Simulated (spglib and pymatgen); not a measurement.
Total pair distribution g(r) of the ideal crystal, all pairs weighted alike, broadened by a Gaussian of σ = 0.08 Å:

| r (Å) | g(r) |
|---|---|
| 2.2 | 0.00 |
| 2.3 | 0.07 |
| 2.4 | 0.67 |
| 2.5 | 1.95 |
| 2.6 | 1.63 |
| 2.7 | 1.18 |
| 2.8 | 2.37 |
| 2.9 | 3.23 |
| 3.0 | 2.58 |
| 3.1 | 2.09 |
| 3.2 | 2.03 |
| 3.3 | 0.90 |
| 3.4 | 0.66 |
| 3.5 | 0.93 |
| 3.6 | 0.32 |
| 3.7 | 0.02 |
| 3.8 | 0.00 |
| 3.9 | 0.00 |
| 4.0 | 0.03 |
| 4.1 | 0.43 |
| 4.2 | 1.39 |
| 4.3 | 1.10 |
| 4.4 | 0.81 |
| 4.5 | 1.19 |
| 4.6 | 1.08 |
| 4.7 | 0.43 |
| 4.8 | 0.87 |
| 4.9 | 1.33 |
| 5.0 | 1.13 |
| 5.1 | 1.43 |
| 5.2 | 2.58 |
| 5.3 | 3.38 |
| 5.4 | 1.21 |
| 5.5 | 0.11 |
| 5.6 | 0.09 |
| 5.7 | 0.39 |
| 5.8 | 0.62 |
| 5.9 | 0.77 |
| 6.0 | 0.96 |

Problem. Pick the candidate that matches the pair distribution.
(A) Tb2ZnNi2, Immm (No. 71), a = 4.2348 Å, b = 5.3179 Å, c = 8.0696 Å, α = β = γ = 90.00°
(B) TbZnSn, P6₃/mmc (No. 194), a = b = 4.4609 Å, c = 16.1288 Å, α = β = 90.00°, γ = 120.00°
(C) TbZnPd, P-62m (No. 189), a = b = 7.2532 Å, c = 3.8598 Å, α = β = 90.00°, γ = 120.00°
(D) Tb2ZnSb4, P-4m2 (No. 115), a = b = 4.3005 Å, c = 9.9831 Å, α = β = γ = 90.00°

Solution. A, Tb2ZnNi2, Immm (No. 71), a = 4.2348 Å, b = 5.3179 Å, c = 8.0696 Å, α = β = γ = 90.00°

Other candidates: TbZnPd, DFT-relaxed, Materials Project mp-1079386; Tb2ZnSb4, DFT-relaxed, Materials Project mp-1217675; TbZnSn, DFT-relaxed, Materials Project mp-13163.

Coordinates from mp-13535 of the Materials Project (computed, not measured). (spglib and pymatgen; tolerance 0.01 Å.)
